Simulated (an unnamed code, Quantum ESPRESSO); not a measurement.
**Code comparison for CdCo3N (P1, 5 atoms in the cell)**

Self-consistent single point.

```yaml
crystal:
  lattice:
    - [3.85504, 0.00000, 0.00000]
    - [0.00000, 3.85504, 0.00000]
    - [0.00000, 0.00000, 3.85504]
  atoms:
    - { symbol: Cd, position: [0.00271, 0.00834, 0.99024] }
    - { symbol: Co, position: [0.49127, 0.49739, 0.00553], spin: 3.0 }
    - { symbol: Co, position: [0.99911, 0.49660, 0.50432], spin: 3.0 }
    - { symbol: Co, position: [0.49984, 0.99745, 0.50114], spin: 3.0 }
    - { symbol: N, position: [0.50708, 0.50022, 0.49878] }
```
(The spins are starting values, not results.)

Shared settings, as the unnamed code writes them: kpoints.mp_grid.grid = 4 4 4; scf.occupations.method = fermi_dirac; scf.occupations.width = 0.0073 Ry. Potentials and cutoffs stand in the table.

```csv
code,model,pressure (GPa),largest force (eV/Å),size of the net moment (μB/atom),cutoff
unnamed code,"LDA (PW92), PAW files made with PBE",-16.79,0.479,0.67,30.9 Ry
Quantum ESPRESSO,"LDA (PZ), GBRV 1.5 ultrasoft (LDA) pseudopotentials",-16.71,0.488,0.70,50 Ry
```

Size of the force on each atom (eV/Å): Sizes of forces hide their directions.

| code | Cd1 | Co2 | Co3 | Co4 | N5 |
|---|---|---|---|---|---|
| unnamed code | 0.479 | 0.332 | 0.297 | 0.144 | 0.336 |
| Quantum ESPRESSO | 0.488 | 0.335 | 0.305 | 0.149 | 0.343 |

On the unnamed code's run: the magnetic order is the one reached from the typed start; others were not searched systematically.

The spread over the programs that give each value: pressure within 0.08 GPa; largest force within 0.009 eV/Å; size of the net moment within 0.03 μB/atom.

The unnamed code's pressure is given at a fixed set of plane waves, as the other plane-wave codes print theirs; with its correction for the finite basis it is -16.57 GPa (the shift of 0.22 GPa shows how far the cutoff is from converged). The same LDA comes in different parametrisations, which differ slightly.

The shared mesh is coarse (it stands for a supercell whose shortest vector is 15 Å), so the values are not converged in it.

The starting cell comes from a database of computed structures (which also holds hypothetical and non-ambient phases and stackings), without a prior relaxation at this level. Its atoms were displaced at random from the sites of space group no. 221.

Keys are those of the unnamed code.
